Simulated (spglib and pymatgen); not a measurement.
Total pair distribution g(r) of the ideal crystal, all pairs weighted alike, broadened by a Gaussian of σ = 0.08 Å:

```json
[
 {"r (Å)": "1.4", "g(r)": "0.00"},
 {"r (Å)": "1.5", "g(r)": "0.08"},
 {"r (Å)": "1.6", "g(r)": "1.00"},
 {"r (Å)": "1.7", "g(r)": "2.63"},
 {"r (Å)": "1.8", "g(r)": "1.48"},
 {"r (Å)": "1.9", "g(r)": "0.18"},
 {"r (Å)": "2.0", "g(r)": "0.00"},
 {"r (Å)": "2.1", "g(r)": "0.00"},
 {"r (Å)": "2.2", "g(r)": "0.00"},
 {"r (Å)": "2.3", "g(r)": "0.00"},
 {"r (Å)": "2.4", "g(r)": "0.00"},
 {"r (Å)": "2.5", "g(r)": "0.07"},
 {"r (Å)": "2.6", "g(r)": "0.40"},
 {"r (Å)": "2.7", "g(r)": "1.57"},
 {"r (Å)": "2.8", "g(r)": "3.19"},
 {"r (Å)": "2.9", "g(r)": "2.77"},
 {"r (Å)": "3.0", "g(r)": "2.00"},
 {"r (Å)": "3.1", "g(r)": "0.69"},
 {"r (Å)": "3.2", "g(r)": "0.64"},
 {"r (Å)": "3.3", "g(r)": "1.07"},
 {"r (Å)": "3.4", "g(r)": "0.98"},
 {"r (Å)": "3.5", "g(r)": "1.34"},
 {"r (Å)": "3.6", "g(r)": "1.79"},
 {"r (Å)": "3.7", "g(r)": "1.59"},
 {"r (Å)": "3.8", "g(r)": "0.88"},
 {"r (Å)": "3.9", "g(r)": "0.19"},
 {"r (Å)": "4.0", "g(r)": "0.07"},
 {"r (Å)": "4.1", "g(r)": "0.03"},
 {"r (Å)": "4.2", "g(r)": "0.22"},
 {"r (Å)": "4.3", "g(r)": "0.99"},
 {"r (Å)": "4.4", "g(r)": "1.58"},
 {"r (Å)": "4.5", "g(r)": "1.19"},
 {"r (Å)": "4.6", "g(r)": "0.77"},
 {"r (Å)": "4.7", "g(r)": "0.83"},
 {"r (Å)": "4.8", "g(r)": "0.90"},
 {"r (Å)": "4.9", "g(r)": "1.39"},
 {"r (Å)": "5.0", "g(r)": "1.79"},
 {"r (Å)": "5.1", "g(r)": "1.36"},
 {"r (Å)": "5.2", "g(r)": "0.95"},
 {"r (Å)": "5.3", "g(r)": "0.94"},
 {"r (Å)": "5.4", "g(r)": "1.00"},
 {"r (Å)": "5.5", "g(r)": "0.90"},
 {"r (Å)": "5.6", "g(r)": "0.88"},
 {"r (Å)": "5.7", "g(r)": "1.12"},
 {"r (Å)": "5.8", "g(r)": "1.53"},
 {"r (Å)": "5.9", "g(r)": "0.79"},
 {"r (Å)": "6.0", "g(r)": "0.59"}
]
```

**Question.** Pick the candidate that matches the pair distribution.
A) Ba3V2O8, R-3m, hexagonal axes (No. 166), a = b = 5.8121 Å, c = 21.4869 Å, α = β = 90.00°, γ = 120.00°
B) BaTiO3, Pm-3m (No. 221), a = b = c = 4.0077 Å, α = β = γ = 90.00°
C) VBrO, Pmmn, origin choice 1 (No. 59), a = 3.4282 Å, b = 3.7769 Å, c = 8.7053 Å, α = β = γ = 90.00°
D) BaTiO3, P4mm (No. 99), a = b = 3.9904 Å, c = 4.1027 Å, α = β = γ = 90.00°

**Answer.** A, Ba3V2O8, R-3m, hexagonal axes (No. 166), a = b = 5.8121 Å, c = 21.4869 Å, α = β = 90.00°, γ = 120.00°

Other candidates: BaTiO3, DFT-relaxed, Materials Project mp-5986; VBrO, DFT-relaxed, Materials Project mp-27841; BaTiO3, DFT-relaxed, Materials Project mp-2998.

Structure: Materials Project mp-19365, relaxed with DFT. By spglib and pymatgen, symprec 0.01 Å.
